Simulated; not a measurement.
Output of an unnamed-code run (abridged):

```
WARN dft: RAYON_NUM_THREADS=1 ignored (pool sized by the plan → 1); use --threads N
Pseudopotentials: kind: paw
Pseudopotential: K, paw, valence charge 9
Pseudopotential: Br, paw, valence charge 7
Crystal: 2 atoms, lattice volume = 70.801 Å³
Basis set: ecut = 420 eV, 1411 PW (Γ), exchange–correlation on 64×64×64 points (8 copies of the dense FFT grid, shifted against one another)
Bands: 12, of which v1, the nominal top of the filled ones, is band 8 counted from 1 (7 counted from 0)
Symmetry: 8 space group operations
Space group: I4mm (ITA 107), of the structure as read, at distance tolerance 4.1e-5 Å
k-points: 40 of 343 (time reversal used)
Initial density: superposition of atomic densities (neutral atoms: chi_scale 0, normalization atom), corrected by the library's trained network
Initial wavefunctions: pseudopotential atomic-orbital guess
Eigensolver: davidson
Functional: x = pbe(κ = 0.804, μ = 0.2195149727645171), c = pbe(β = 0.06672455060314922)
SCF iter   1: F=—  HF=-4324.489340 eV  |F-HF|=—  |Δ(HF+E_count)|=         —  Δρ=1.60e-4  dr2=1.64e-5  ethr=1.77e-3  ⟨swp⟩=7.2  Hψ=3482  notcnv=0
all-band conjugate gradients solve this SCF's bands
preconditioner: auto → none
SCF iter   2: F=—  HF=-4324.489215 eV  |F-HF|=—  |Δ(HF+E_count)|=   1.26e-4  Δρ=1.48e-4  dr2=2.49e-5  ethr=1.02e-7  ⟨swp⟩=3.2  Hψ=1587  notcnv=0
SCF iter   3: F=—  HF=-4324.489215 eV  |F-HF|=—  |Δ(HF+E_count)|=   6.08e-7  Δρ=5.47e-5  dr2=1.73e-6  ethr=1.02e-7  ⟨swp⟩=2.0  Hψ=740  notcnv=0
SCF iter   4: F=—  HF=-4324.489221 eV  |F-HF|=—  |Δ(HF+E_count)|=   5.28e-6  Δρ=2.23e-5  dr2=4.06e-7  ethr=1.08e-8  ⟨swp⟩=2.0  Hψ=760  notcnv=0
iter 5 did not close the SCF: its close was put off for the readings that it lacked (scf_convergence_deferred on its scf_iter line)
SCF iter   5: F=-4324.489221 eV  HF=-4324.489221 eV  |F-HF|=4.16e-8  |Δ(HF+E_count)|=   3.50e-7  Δρ=8.99e-6  dr2=8.53e-8  ethr=2.54e-9  ⟨swp⟩=2.0  Hψ=600  notcnv=0
SCF iter   6: F=-4324.489221 eV  HF=-4324.489221 eV  |F-HF|=5.85e-9  |Δ(HF+E_count)|=  8.29e-10  Δρ=2.62e-6  dr2=7.91e-9  ethr=5.33e-10  ⟨swp⟩=3.0  Hψ=1647  notcnv=0
SCF 1 converged in 6 iterations: F = -4324.489221 eV  dr2 = 7.91e-9
SCF converged after 6 iterations
Free energy (F): -4324.489221 eV
Harris-Foulkes:  -4324.489221 eV  (|F-HF|=5.85e-9)
Internal energy: -4324.489221 eV  (E = F + TS)
E sigma→0 (E₀):  -4324.489221 eV
Fermi energy:    3.415221 eV
--- Per-component energies (eV) ---
  E_band       = -131.732299
  E_kinetic    = 388.665003
  E_local      = -832.861234  (includes V_loc(G=0)·N_el)
  E_nonlocal   = 82.898057
  E_hartree    = 269.848298
  E_xc         = -400.705840
  E_vxc        = -269.753769  (∫ρ·V_xc dr)
  E_paw        = -3028.394768  (= ΣΔE_a)
  E_vpaw       = -40.375727  (= ΣTr[D̂ρ^β])
  E_aug_tail   = -0.000004  (compensation charges beyond the density's cutoff)
  E_ewald      = -803.938734
  E_smearing   = -0.000000  (= −TS)
  E_closure    = 0.000000  (closes the sum)
  Σ components = -4324.489221   (vs F -4324.489221, Δ=0.00e0)
--- Forces (eV/Å), atoms counted from 1 ---
  atom   1  K     -0.00000000    -0.00000000    -0.06611994
  atom   2  Br    -0.00000000     0.00000000     0.06612150
  max |Σ_I F_I| component: 1.56e-6 eV/Å
--- Stress (GPa, compression-positive) ---
        0.975429       0.000000       0.000000
        0.000000       0.975429       0.000000
        0.000000       0.000000       1.031156
  P = ⅓ Tr σ = 0.9940 GPa (9.940 kbar)
  The stress holds the Pulay correction. Without it, at fixed plane waves, as pw.x and ABINIT print it: P = 0.9885 GPa
--- Band table (eV; the first three rows and the last of 40) ---
  k-point 0: bands = ["-26.5712", "-11.1394", "-10.0502", "-10.0502", "-10.0499", "1.1711", "1.1711", "1.1711", "5.6482", "8.7807", "8.7816", "8.7816"]
  k-point 1: bands = ["-26.5701", "-11.1791", "-10.0517", "-10.0513", "-9.9960", "0.8818", "1.1016", "1.1018", "6.1553", "8.6610", "9.0229", "9.0230"]
  k-point 2: bands = ["-26.5675", "-11.2577", "-10.0542", "-10.0538", "-9.8860", "0.3577", "0.9535", "0.9537", "7.1512", "8.7531", "9.6857", "9.6859"]
  k-point 39: bands = ["-26.5634", "-11.0803", "-10.1401", "-10.0841", "-10.0421", "0.3848", "0.7355", "0.8615", "7.2955", "8.7720", "10.2175", "10.7446"]
```

The structure:

```
CELL_PARAMETERS angstrom
      0.00000     3.28350     3.28350
      3.28350     0.00000     3.28350
      3.28350     3.28350     0.00000
ATOMIC_POSITIONS crystal
  K  0.00761 0.00761 0.99239
  Br 0.50000 0.50000 0.50000
```

Question: What input produced this log?

Answer: Other spellings and defaults could give the same log, and not every line can be read from it. The input that was run (DFT, PBE, plane waves, default PAW files):

Input for the unnamed code:
```yaml
crystal:
  lattice:
    - [0.000000, 3.283500, 3.283500]
    - [3.283500, 0.000000, 3.283500]
    - [3.283500, 3.283500, 0.000000]
  atoms:
    - { symbol: K, position: [0.007614, 0.007614, -0.007614] }
    - { symbol: Br, position: [0.500000, 0.500000, 0.500000] }
basis:
  ecutwfc: 420.0 eV
kpoints:
  mp_grid: { grid: [7, 7, 7] }
hamiltonian:
  xc: pbe
  pseudopotentials: { kind: paw }
scf:
  occupations: { method: fermi_dirac, width: 0.01 eV }
output:
  forces: true
  eigenvalues: true
  stress: true
```

The starting cell has typed, rounded lattice constants, without a prior relaxation at this level. Its lattice was rescaled by up to half a per cent. One atom was moved a little off its site on purpose. The unnamed code's pressure includes its estimate of the finite-basis (Pulay) stress.

The unnamed code is a quantum-chemistry and plane-wave program.
